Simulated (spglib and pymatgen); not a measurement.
## Na₃Tl in Fm-3m

Space group Fm-3m (No. 225); a = b = c = 7.7913 Å, α = β = γ = 90.00°

```csv
atom,site,symmetry,x,y,z
Na,8c,-43m,0.2500,0.2500,0.2500
Na,4b,m-3m,0.5000,0.5000,0.5000
Tl,4a,m-3m,0.0000,0.0000,0.0000
```

In the conventional cell, repeated periodically, the Na atom at (0.5000, 0.5000, 0.5000) of the first cell is removed; no atom relaxes.

Question: What space group results, and how do the sites split?

Answer: Cubic, point group m-3m (order 48, from 48), Pearson symbol cP15. (No energy is implied.) Sites in one of the equivalent settings:

Space group Pm-3m (No. 221); a = 7.7913 Å, b = 7.7913 Å, c = 7.7913 Å, α = 90.00°, β = 90.00°, γ = 90.00°

| atom | site | symmetry | x | y | z |
|---|---|---|---|---|---|
| Na | 8g | .3m | 0.2500 | 0.2500 | 0.2500 |
| Na | 3d | 4/mm.m | 0.0000 | 0.0000 | 0.5000 |
| Tl | 1a | m-3m | 0.0000 | 0.0000 | 0.0000 |
| Tl | 3c | 4/mm.m | 0.0000 | 0.5000 | 0.5000 |

Structure: Materials Project mp-982873, relaxed with DFT. By spglib and pymatgen, symprec 0.01 Å.
